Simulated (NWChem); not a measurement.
```tsv
	SMILES	formula	geometry optimised at
A	O=S(=O)(O)O	H2SO4	PBE0/def2-SVP
B	O=C=[N][GaH2]	CH2GaNO	B3LYP/6-31G* (spherical d)
C	ClBr	BrCl	PBE0/def2-SVP
D	S[Si]Cl	SiHSCl, singlet	PBE0/def2-SVP
```

Task: Rank by vertical ionisation energy (ΔSCF), lowest first, as NWChem gives it at B3LYP/aug-cc-pVDZ. Flexible species stand in one conformer each, which need not be the lowest.

Result: D (9.44 eV), B (10.44 eV), C (11.05 eV), A (12.09 eV)
